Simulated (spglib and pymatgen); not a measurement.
# DyBi$_{2}$ClO$_{4}$: one structure

A powder of DyBi2ClO4 is tetragonal.

Simulated powder pattern, Ag Kα, λ = 0.560885 Å (kinematic, ideal powder, no thermal factors, no anomalous dispersion; the 18 strongest lines at most, above 1 %, up to 2θ = 30°):

```
2θ (°)  I/Imax (%)
------  ----------
3.54           8.1
7.09           8.9
8.25            12
8.98            17
10.89          100
11.68           36
14.20          8.2
15.82           17
16.55           22
18.43           23
19.63           12
19.85           41
21.87           10
23.49          8.0
25.78           11
25.95          9.4
26.31          8.4
28.42          6.9
```

Assign Miller indices and find the cell.

Centring P, a = b = 3.8973 Å, c = 9.0759 Å, α = β = γ = 90.00°. Lines: 3.54° (001), 7.09° (002), 8.25° (100), 8.98° (101), 10.89° (102), 11.68° (110), 14.20° (004), 15.82° (113), 16.55° (200), 18.43° (114), 19.63° (105), 19.85° (212), 21.87° (204), 23.49° (220), 25.78° (215), 25.95° (302), 26.31° (310), 28.42° (216). The structure behind the pattern has space group P4/mmm (No. 123); the lines alone need not fix it.

Coordinates from mp-552008 of the Materials Project (computed, not measured). Analysis: spglib and pymatgen, 0.01 Å.
